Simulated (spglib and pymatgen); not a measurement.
Space group Pmc2₁ (No. 26); a = 4.1265 Å, b = 5.1936 Å, c = 8.8560 Å, α = β = γ = 90.00°

```tsv
atom	site	symmetry	x	y	z
K	2b	m..	0.5000	0.6083	0.5000
H	4c	1	0.3101	0.0992	0.6801
H	2a	m..	0.0000	0.2259	0.2918
H	2a	m..	0.0000	0.1393	0.4627
O	2b	m..	0.5000	0.2029	0.7115
O	2a	m..	0.0000	0.2921	0.3963
F	2a	m..	0.0000	0.0924	0.1109
```

In the conventional cell, repeated periodically, the O atom at (0.5000, 0.2029, 0.7115) of the first cell is replaced by Sc; no atom relaxes.

Task: What space group results, and how do the sites split?

Result: Monoclinic, point group m (order 2, from 4), Pearson symbol mP16. Sites in one of the equivalent settings:

Space group Pm (No. 6); a = 5.1936 Å, b = 4.1265 Å, c = 8.8560 Å, α = 90.00°, β = 90.00°, γ = 90.00°

```json
[
 {"atom": "K", "site": "1b", "symmetry": "m", "x": "0.6083", "y": "0.5000", "z": "0.5000"},
 {"atom": "K", "site": "1b", "symmetry": "m", "x": "0.3917", "y": "0.5000", "z": "0.0000"},
 {"atom": "H", "site": "2c", "symmetry": "1", "x": "0.9008", "y": "0.3101", "z": "0.1801"},
 {"atom": "H", "site": "2c", "symmetry": "1", "x": "0.0992", "y": "0.3101", "z": "0.6801"},
 {"atom": "H", "site": "1a", "symmetry": "m", "x": "0.2259", "y": "0.0000", "z": "0.2918"},
 {"atom": "H", "site": "1a", "symmetry": "m", "x": "0.7741", "y": "0.0000", "z": "0.7918"},
 {"atom": "H", "site": "1a", "symmetry": "m", "x": "0.1393", "y": "0.0000", "z": "0.4627"},
 {"atom": "H", "site": "1a", "symmetry": "m", "x": "0.8607", "y": "0.0000", "z": "0.9627"},
 {"atom": "O", "site": "1b", "symmetry": "m", "x": "0.7971", "y": "0.5000", "z": "0.2115"},
 {"atom": "Sc", "site": "1b", "symmetry": "m", "x": "0.2029", "y": "0.5000", "z": "0.7115"},
 {"atom": "O", "site": "1a", "symmetry": "m", "x": "0.2921", "y": "0.0000", "z": "0.3963"},
 {"atom": "O", "site": "1a", "symmetry": "m", "x": "0.7079", "y": "0.0000", "z": "0.8963"},
 {"atom": "F", "site": "1a", "symmetry": "m", "x": "0.0924", "y": "0.0000", "z": "0.1109"},
 {"atom": "F", "site": "1a", "symmetry": "m", "x": "0.9076", "y": "0.0000", "z": "0.6109"}
]
```

Structure: Materials Project mp-983327, relaxed with DFT. By spglib and pymatgen, symprec 0.01 Å.
